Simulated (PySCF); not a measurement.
Gas-phase reaction: 2 GaH(CH₃)₂ + 2 H₂ ⇌ Ga₂H₆ + 2 C₂H₆, at 1800 K and a standard pressure of 1 bar. Level: CCSD(T)/def2-SVP†.

Method: PySCF energies plus ideal-gas RRHO corrections (1 bar). † marks an energy on the PBE0/def2-TZVP geometry and frequencies. CCSD(T) freezes the core. All species are closed-shell singlets. Ga: all electrons, no relativistic terms. Methyl groups turn as free rotors in GaH(CH₃)₂. GaH(CH₃)₂, Ga₂H₆: computed as isolated molecules; such fragments, hydroxides, amides, oligomers or adducts are transient or little studied in the gas. CCSD(T) isn't extrapolated to the basis-set limit; its ΔH°(298 K) is -110.4 kJ in def2-SVP and -70.5 kJ in def2-TZVPP. The harmonic model lacks anharmonicity and excited electronic states, which grow with temperature; levels with a mode under 35 cm⁻¹ are left out. Internal rotation in C₂H₆ is treated as a harmonic vibration of one conformer, which makes the entropy rough.

| species | E (Ha) | H(1800 K) − E (kJ/mol) | S°(1800 K) (J/mol/K) |
|---|---|---|---|
| GaH(CH₃)₂ | -2003.30650 | 460.3 | 577.5 |
| H₂ | -1.16345 | 80.4 | 183.9 |
| Ga₂H₆ | -3849.95199 | 350.3 | 538.1 |
| C₂H₆ | -79.52151 | 385.3 | 411.4 |
E: electronic energy; H − E holds the zero-point and thermal terms. 1 Ha = 2625.5 kJ/mol.

Work out ΔH°, ΔS°, ΔG° and log10 K from these numbers.

1. ΔE = 1×(-3849.95199) + 2×(-79.52151) − 2×(-2003.30650) − 2×(-1.16345) = -0.05511 Ha = -144.7 kJ.
2. Δ(H − E) = 1×(350.3) + 2×(385.3) − 2×(460.3) − 2×(80.4) = 39.5 kJ, so ΔH° = -105.2 kJ.
3. ΔS° = 1×(538.1) + 2×(411.4) − 2×(577.5) − 2×(183.9) = -161.9 J/K; the number of gas molecules changes by -1.
4. ΔG° = ΔH° − TΔS° = -105.2 − 1800×(-161.9)/1000 = 186.2 kJ.
5. log10 K = −ΔG°/(RT ln 10) = -5.40, with RT ln 10 = 34.46 kJ/mol; at standard pressures the reactants are favoured.
6. A shift of 10 kJ in ΔE would move log10 K by 0.29 here.
7. Lowering the total pressure from 1 bar to 0.01 bar multiplies the mole-fraction quotient K_x = K (p/p°)^(−Δn) by 10^-2, which pushes the balance towards the reactants.
For scale, ΔH°(298 K) is -110 kJ at this level, -71 kJ at ωB97M-V/def2-TZVP†, and runs from -119 to -50 kJ over the 19 levels computed.
